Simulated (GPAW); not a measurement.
GPAW run on CdGeAs₂ (I-42d, 8 atoms in the cell): self-consistent single point.

Method of the run: PBE, GPAW PAW datasets PBE (gpaw-data 1.0.1) (plane waves; GPAW 25.7.0).

The change in words: lattice scaled by 0.97; ecut: 600 eV → 360 eV. Reference geometry:
```
CELL_PARAMETERS angstrom
     -2.95899     2.95899     5.60765
      2.95899    -2.95899     5.60765
      2.95899     2.95899    -5.60765
ATOMIC_POSITIONS crystal
  Cd 0.25000 0.75000 0.50000
  Cd 0.50000 0.50000 0.00000
  Ge 0.00000 0.00000 0.00000
  Ge 0.75000 0.25000 0.50000
  As 0.87500 0.34622 0.97122
  As 0.65378 0.62500 0.52878
  As 0.37500 0.90378 0.02878
  As 0.09622 0.12500 0.47122
```

Reference input (self-consistent single point, DFT PBE, plane waves, GPAW PAW datasets PBE (gpaw-data 1.0.1)): mode = pw; ecut = 600 eV; xc = PBE; kpts = 5 5 5; mesh shift (steps) = 0 0 0; occupations.name = marzari-vanderbilt; occupations.width = 0.1 eV; nbands = -16; convergence.forces = 0.001 eV/Å; symmetry.symmorphic = false; symmetry.tolerance = 0.0005; maxiter = 100. This run's input differs from it in these lines:

```diff
@@ -5,5 +5,5 @@
 atoms = Atoms(['Cd', 'Cd', 'Ge', 'Ge', 'As', 'As', 'As', 'As'],
-              cell=[[-2.958986, 2.958986, 5.607652],
-                    [2.958986, -2.958986, 5.607652],
-                    [2.958986, 2.958986, -5.607652]],
+              cell=[[-2.870216, 2.870216, 5.439422],
+                    [2.870216, -2.870216, 5.439422],
+                    [2.870216, 2.870216, -5.439422]],
               scaled_positions=[[0.250000, 0.750000, 0.500000],
@@ -18,3 +18,3 @@
 
-calc = GPAW(mode={'name': 'pw', 'ecut': 600},
+calc = GPAW(mode={'name': 'pw', 'ecut': 360},
             xc='PBE',
```

Output, abridged:

```
     iter     time        total  log10-change:
                         energy   eigst   dens  force
iter:   1 --:--:--   -29.778506
iter:   2 --:--:--   -29.611641   -2.39  -1.09
iter:   3 --:--:--   -29.214191   -1.24  -1.11
iter:   4 --:--:--   -29.036793   -3.23  -1.55
iter:   5 --:--:--   -29.034043   -1.92  -1.55
iter:   6 --:--:--   -28.933199   -2.85  -2.05
iter:   7 --:--:--   -28.926967   -3.68  -2.09
iter:   8 --:--:--   -28.927890c  -4.44  -2.64
iter:   9 --:--:--   -28.927210c  -3.84  -2.74
iter:  10 --:--:--   -28.926522c  -5.22  -3.23
iter:  11 --:--:--   -28.926477c  -6.36  -3.49
iter:  12 --:--:--   -28.926469c  -7.44c -3.56
iter:  13 --:--:--   -28.926434c  -6.71  -3.60
iter:  14 --:--:--   -28.926390c  -5.75  -3.64
iter:  15 --:--:--   -28.926391c  -7.40c -3.87
iter:  16 --:--:--   -28.926391c  -8.01c -3.91
iter:  17 --:--:--   -28.926392c  -8.20c -3.95
iter:  18 --:--:--   -28.926392c  -7.63c -4.01c
iter:  19 --:--:--   -28.926394c  -7.63c -4.06c -3.42c
Converged after 19 iterations.

Dipole moment: (1.696735, -1.696735, -0.000000) |e|*Ang

Energy contributions relative to reference atoms: (reference = -664553.406778)

Kinetic:       +135.066877
Potential:     -118.528384
External:        +0.000000
XC:             -46.098070
Entropy (-ST):   +0.000135
Local:           +0.633048
SIC:             +0.000000
--------------------------
Free energy:    -28.926394
Extrapolated:   -28.926394

Showing only first 2 kpts
 Kpt  Band  Eigenvalues  Occupancy
  0    24      6.04111    2.00112
  0    25      6.27025    1.99765
  0    26      6.69950    0.00000
  0    27      7.31033    0.00000

  1    24      5.27586    2.00000
  1    25      5.85514    2.00000
  1    26      7.79753    0.00000
  1    27      7.94493    0.00000

Fermi level: 6.36204

Gap: 0.429 eV
Transition (v -> c):
   [... lines left out ...]
  2 Ge    0.00000    0.00000    0.00000
  3 Ge    0.00000    0.00000    0.00000
  4 As    0.37243    0.00000   -0.00000
  5 As    0.00000   -0.37243    0.00000
  6 As   -0.37243    0.00000    0.00000
  7 As   -0.00000    0.37243   -0.00000

Stress tensor:
    -0.069165    -0.000000     0.000000
    -0.000000    -0.069165     0.000000
     0.000000     0.000000    -0.065904
Stress (GPa, Voigt): [-11.0815 -11.0815 -10.559    0.       0.      -0.    ]
```

The run converged in 19 iterations. GPAW prints stress with tension positive. Against the reference run the free energy goes up by 160 meV/atom and the largest force goes from 0.234 to 0.372 eV/Å. The full log also holds: “site-packages/gpaw/utilities/gpts.py:44: UserWarning: Initial realspace grid (32,32,30) inconsistent with symmetries.”. The full log also holds: “site-packages/gpaw/utilities/gpts.py:71: UserWarning: Using symmetrized grid: (32,32,32).”.

At such cutoffs GPAW's stress carries a finite-basis (Pulay) error, which enters relaxed cells too; its log prints stress with tension positive.

The starting cell comes from a database of computed structures (which also holds hypothetical and non-ambient phases and stackings), without a prior relaxation at this level. Its lattice was rescaled by a random factor within 2.5 % of one. For this run, on top of that: lattice scaled by 0.97. The log's line on a gap gives a spacing of levels on this mesh, which the program prints for metals too.

Cost on one core of a shared machine: roughly 30 s.
